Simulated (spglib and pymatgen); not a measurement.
SrH4N2: one structure

The cell below is in an arbitrary setting: basis, origin, orientation and order of atoms are not standard.

```
SrH4N2
1.0
    0.00000     5.46748     0.00000
    5.46748     0.00000     0.00000
    2.73374     2.73374    -5.49782
H N Sr
8 4 2
Direct
  0.09515   0.22719   0.89891
  0.99225   0.62429   0.39891
  0.83403   0.96607   0.71535
  0.83403   0.67187   0.71535
  0.43693   0.06897   0.21535
  0.38935   0.22719   0.89891
  0.73113   0.06897   0.21535
  0.99225   0.33009   0.39891
  0.04999   0.53493   0.28343
  0.77629   0.76123   0.83083
  0.52629   0.01123   0.33083
  0.29999   0.28493   0.78343
  0.53814   0.52308   0.30713
  0.28814   0.77308   0.80713
```

Reduce this cell to its standard setting and name the space group.

Tetragonal, point group 4/mmm, Pearson symbol tI28; the primitive cell holds 14 atoms. Sites, in one of the equivalent choices of origin:

Space group I4₁/amd, origin choice 1 (No. 141); a = 5.467 Å, b = 5.467 Å, c = 10.996 Å, α = 90.00°, β = 90.00°, γ = 90.00°

```csv
atom,site,symmetry,x,y,z
Sr,4a,-4m2,0.0000,0.0000,0.0000
H,16h,.m.,0.1471,0.0000,0.2959
N,8e,2mm.,0.0000,0.0000,0.2382
```

Coordinates from mp-696969 of the Materials Project (computed, not measured). (spglib and pymatgen; tolerance 0.01 Å.)
